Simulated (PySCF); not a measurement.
Gas-phase reaction: 4 BHCl₂ + 3 NH₂ = 2 BCl₃.NH₃ + BCl₂ + H₂BNH₂

Computed with PySCF and rigid-rotor harmonic-oscillator thermochemistry at 1 bar. † marks an energy on the PBE0/def2-TZVP geometry and frequencies; other levels use their own. MP2 and CCSD(T) freeze the core. 6-31G* has spherical d functions here. Open shells (unrestricted): NH₂ (multiplicity 2), BCl₂ (multiplicity 2); the rest are closed-shell singlets. B3LYP is the form with VWN-RPA correlation. Adducts (BCl₃.NH₃) have no counterpoise correction, and HF, PBE, BLYP, B3LYP and PBE0 lack dispersion. BCl₃.NH₃, H₂BNH₂: computed as isolated molecules; such fragments, hydroxides, amides, oligomers or adducts are transient or little studied in the gas. MP2 isn't extrapolated to the basis-set limit. CCSD(T) isn't extrapolated to the basis-set limit.

| level | ΔH°(298 K), kJ |
|---|---|
| B3LYP/6-31G* | -702 |
| B3LYP/def2-TZVP† | (withheld) |
| CCSD(T)/def2-SVP† | -742 |
| CCSD(T)/def2-TZVPP† | -739 |
| MP2/def2-TZVPP† | -817 |
| PBE0/def2-QZVP† | (withheld) |
| r2SCAN/def2-TZVP† | -741 |
| LDA/def2-TZVP† | (withheld) |
| ωB97M-V/def2-TZVP† | (withheld) |

Fill in the missing entries.


- B3LYP/def2-TZVP†, ΔH°(298 K), kJ: -681
- PBE0/def2-QZVP†, ΔH°(298 K), kJ: -754
- LDA/def2-TZVP†, ΔH°(298 K), kJ: -997
- ωB97M-V/def2-TZVP†, ΔH°(298 K), kJ: -772
